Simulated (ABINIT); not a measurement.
# A self-consistent single point of MoTe2 (P6_3/mmc, 6 atoms in the cell) with ABINIT

Method of the run: PBE, norm-conserving pseudopotentials (PseudoDojo nc-sr-05 PBE standard) (plane waves; ABINIT 10.0.3).

The input file:

```
# MoTe2, PseudoDojo nc-sr-05 PBE standard
pp_dirpath "./"
pseudos "Te.upf, Mo.upf"
acell 6.6451841097 6.6451841097 26.3541961231
rprim
         0.5000000000   -0.8660254038    0.0000000000
         0.5000000000    0.8660254038    0.0000000000
         0.0000000000    0.0000000000    1.0000000000
natom 6
ntypat 2
znucl 52 42
typat 1 1 1 1 2 2
xcart
         1.7582399966    1.0151203353   12.2585691600
         1.7582399966   -1.0151203353    5.2855491600
         1.7582399966   -1.0151203353    1.6874708400
         1.7582399966    1.0151203353    8.6604908400
         1.7582399966    1.0151203353    3.4865100000
         1.7582399966   -1.0151203353   10.4595300000
      Angstrom
ecut 82 Ry
occopt 3
tsmear 0.05 eV
nband 58
kptopt 1
ngkpt 6 6 2
nshiftk 1
shiftk 0 0 0
nstep 50
tolvrs 1.0e-12
prtwf 0
prtden 0
enunit 2
```

The program printed (abridged):

```
 Symmetries : space group P6_3/m m c (#194); Bravais hP (primitive hexag.)

 -outvars: echo values of preprocessed input variables --------
            acell      6.6451841097E+00  6.6451841097E+00  2.6354196123E+01 Bohr
             ecut      4.10000000E+01 Hartree
           enunit           2
              ixc     -101130
         kptrlatt        6    0    0      0    6    0      0    0    2
          kptrlen      3.98711047E+01
            natom           6
            nband          58
            ngfft          40      40     160
             nkpt          14
            nstep          50
             nsym          24
           ntypat           2
           occopt           3
            rprim      5.0000000000E-01 -8.6602540380E-01  0.0000000000E+00
                       5.0000000000E-01  8.6602540380E-01  0.0000000000E+00
                       0.0000000000E+00  0.0000000000E+00  1.0000000000E+00
          spgroup         194
           tolvrs      1.00000000E-12
           tsmear      1.83746627E-03 Hartree
            typat      1  1  1  1  2  2
             xred      3.3333333553E-01  6.6666666887E-01  8.7900000275E-01
                       6.6666666887E-01  3.3333333553E-01  3.7900000275E-01
                       6.6666666887E-01  3.3333333553E-01  1.2100000162E-01
                       3.3333333553E-01  6.6666666887E-01  6.2100000162E-01
                       3.3333333553E-01  6.6666666887E-01  2.5000000219E-01
                       6.6666666887E-01  3.3333333553E-01  7.5000000219E-01
            znucl       52.00000   42.00000

== DATASET  1 ==================================================================

 Real(R)+Recip(G) space primitive vectors, cartesian coordinates (Bohr,Bohr^-1):
 R(1)=  3.3225921 -5.7548983  0.0000000  G(1)=  0.1504849 -0.0868825  0.0000000
 R(2)=  3.3225921  5.7548983  0.0000000  G(2)=  0.1504849  0.0868825  0.0000000
 R(3)=  0.0000000  0.0000000 26.3541961  G(3)=  0.0000000  0.0000000  0.0379446
 Unit cell volume ucvol=  1.0078466E+03 bohr^3
 Angles (23,13,12)=  9.00000000E+01  9.00000000E+01  1.20000000E+02 degrees

 getcut: wavevector=  0.0000  0.0000  0.0000  ngfft=  40  40 160
         ecut(hartree)=     41.000   => boxcut(ratio)=   2.08831

12 -101130 3 -1 1294                          pspcod,pspxc,lmax,lloc,mmax
     nproj     3     2     2     2

12 -101130 2 -1 1640                          pspcod,pspxc,lmax,lloc,mmax
     nproj     2     2     2     0

   1.64639571E+04                                ecore*ucvol(ha*bohr**3)

_setup2: Arith. and geom. avg. npw (full set) are   12634.514   12634.491

--- !BeginCycle
solver: {iscf: 7, nstep: 50, nline: 4, wfoptalg: 0, }
tolerances: {tolvrs: 1.00E-12, }
...

     iter   Etot(hartree)      deltaE(h)  residm     vres2
 ETOT  1  -558.74745267690    -5.587E+02 8.660E-01 1.740E+03
 ETOT  2  -556.75581678394     1.992E+00 4.420E-02 4.684E+04
 ETOT  3  -559.71884056114    -2.963E+00 8.864E-03 5.413E+02
 ETOT  4  -559.75198809667    -3.315E-02 7.554E-03 6.920E+01
 ETOT  5  -559.75475277521    -2.765E-03 3.215E-03 1.224E+00
 ETOT  6  -559.75480049754    -4.772E-05 3.888E-03 1.782E-01
   [... 4 lines left out ...]
 ETOT 11  -559.75480624626    -4.184E-11 2.544E-03 5.948E-09
 ETOT 12  -559.75480624627    -2.501E-12 1.129E-03 2.884E-10
 ETOT 13  -559.75480624626     9.550E-12 5.514E-04 3.603E-11
 ETOT 14  -559.75480624626    -5.457E-12 6.414E-04 1.052E-12
 ETOT 15  -559.75480624627    -4.434E-12 2.930E-04 5.641E-14

 At SCF step   15       vres2   =  5.64E-14 < tolvrs=  1.00E-12 =>converged.

 Cartesian components of stress tensor (hartree/bohr^3)
  sigma(1 1)= -1.00626038E-04  sigma(3 2)=  0.00000000E+00
  sigma(2 2)= -1.00626038E-04  sigma(3 1)=  0.00000000E+00
  sigma(3 3)= -1.31102184E-04  sigma(2 1)=  0.00000000E+00

 ----iterations are completed or convergence reached----

 reduced coordinates (array xred) for    6 atoms
       0.333333335532      0.666666668865      0.879000002749
       0.666666668865      0.333333335532      0.379000002749
       0.666666668865      0.333333335532      0.121000001621
       0.333333335532      0.666666668865      0.621000001621
       0.333333335532      0.666666668865      0.250000002185
       0.666666668865      0.333333335532      0.750000002185
 cartesian forces (eV/Angstrom) at end:
    1      0.00000000000000     0.00000000000000     0.24238229746450
    2      0.00000000000000    -0.00000000000000     0.24238229746450
    3      0.00000000000000     0.00000000000000    -0.24238229746450
    4      0.00000000000000     0.00000000000000    -0.24238229746450
    5     -0.00000000000000    -0.00000000000000    -0.00000000000000
    6      0.00000000000000     0.00000000000000    -0.00000000000000
 frms,max,avg= 1.1426011E-01 2.4238230E-01   0.000E+00  0.000E+00  0.000E+00 e/A
 length scales=  6.645184109700  6.645184109700 26.354196123100 bohr
              =  3.516479977738  3.516479977738 13.946039939055 angstroms
 Fermi (or HOMO) energy (hartree) =   0.30823   Average Vxc (hartree)=  -0.40537
 Eigenvalues (hartree) for nkpt=  14  k points:
 kpt#   1, nband= 58, wtk=  0.01389, kpt=  0.0000  0.0000  0.0000 (reduced coord)
  -1.94149   -1.94149   -1.05670   -1.05670   -1.05669   -1.05669   -1.05628   -1.05628
  -1.05627   -1.05627   -1.05447   -1.05447   -1.05441   -1.05441   -1.05406   -1.05406
  -1.05401   -1.05401   -1.05383   -1.05377   -1.05348   -1.05343   -0.99225   -0.99225
   [... 5 lines left out ...]
      occupation numbers for kpt#   1
   2.00000    2.00000    2.00000    2.00000    2.00000    2.00000    2.00000    2.00000
   2.00000    2.00000    2.00000    2.00000    2.00000    2.00000    2.00000    2.00000
   2.00000    2.00000    2.00000    2.00000    2.00000    2.00000    2.00000    2.00000
   [... 5 lines left out ...]
 prteigrs : prtvol=0 or 1, do not print more k-points.

 Fermi (or HOMO) energy (eV) =   8.38743   Average Vxc (eV)= -11.03066
 Eigenvalues (   eV  ) for nkpt=  14  k points:
 kpt#   1, nband= 58, wtk=  0.01389, kpt=  0.0000  0.0000  0.0000 (reduced coord)
 -52.83072  -52.83072  -28.75439  -28.75439  -28.75403  -28.75403  -28.74277  -28.74277
 -28.74255  -28.74255  -28.69351  -28.69351  -28.69197  -28.69197  -28.68254  -28.68254
 -28.68113  -28.68113  -28.67605  -28.67465  -28.66673  -28.66532  -27.00060  -27.00058
   [... 5 lines left out ...]
 prteigrs : prtvol=0 or 1, do not print more k-points.

--- !EnergyTerms
comment             : Components of total free energy in Hartree
kinetic             :  2.72814917316102E+02
hartree             :  1.38868435196502E+02
xc                  : -1.19028512743100E+02
Ewald energy        : -3.42766018588709E+02
psp_core            :  1.63357765356560E+01
local_psp           : -4.25072533556640E+02
non_local_psp       : -1.00906869387512E+02
internal            : -5.59754805227700E+02
'-kT*entropy'       : -1.01856657234281E-06
total_energy        : -5.59754806246266E+02
total_energy_eV     : -1.52317029002471E+04
band_energy         : -5.72736655509730E+01
...

-Cartesian components of stress tensor (GPa)         [Pressure=  3.2594E+00 GPa]
- sigma(1 1)= -2.96051974E+00  sigma(3 2)=  0.00000000E+00
- sigma(2 2)= -2.96051976E+00  sigma(3 1)=  0.00000000E+00
- sigma(3 3)= -3.85715876E+00  sigma(2 1)=  0.00000000E+00

 Calculation completed.
```

The run converged in 15 iterations.

The starting cell has typed, rounded lattice constants, without a prior relaxation at this level. Its lattice was rescaled by a random factor within 2.5 % of one. With a pressure of about 3 GPa the cell is away from its equilibrium volume at this level.

Cost on one core of a shared machine: roughly 20 min.
